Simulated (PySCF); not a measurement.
Mg(OMe)(GeH3), CH₆GeMgO, SMILES C[O][Mg][GeH3] (PBE0/def2-SVP optimised geometry):

```
10

Mg    -1.570    -2.074     1.956
O     -2.262    -2.996     3.306
C     -2.795    -3.727     4.337
H     -3.305    -4.645     3.982
H     -2.022    -4.055     5.062
H     -3.546    -3.150     4.915
Ge    -0.566    -0.745     0.000
H     -0.982     0.745     0.000
H      0.982    -0.745     0.000
H     -0.982    -1.295    -1.385
```

Method: PySCF with PBE0/def2-TZVP.

### Question
What are the frontier orbital energies and the dipole moment?

### Answer
HOMO-2 -7.33 eV, HOMO-1 -7.13 eV, HOMO -7.13 eV, LUMO -1.04 eV, LUMO+1 -0.54 eV; dipole moment 0.42 D.

Meta-Löwdin charges at PBE0/def2-TZVP: Mg1 1.31, O2 -0.98, C3 -0.09, H4 0.09, H5 0.09, H6 0.09, Ge7 -0.39, H8 -0.04, H9 -0.04, H10 -0.04.
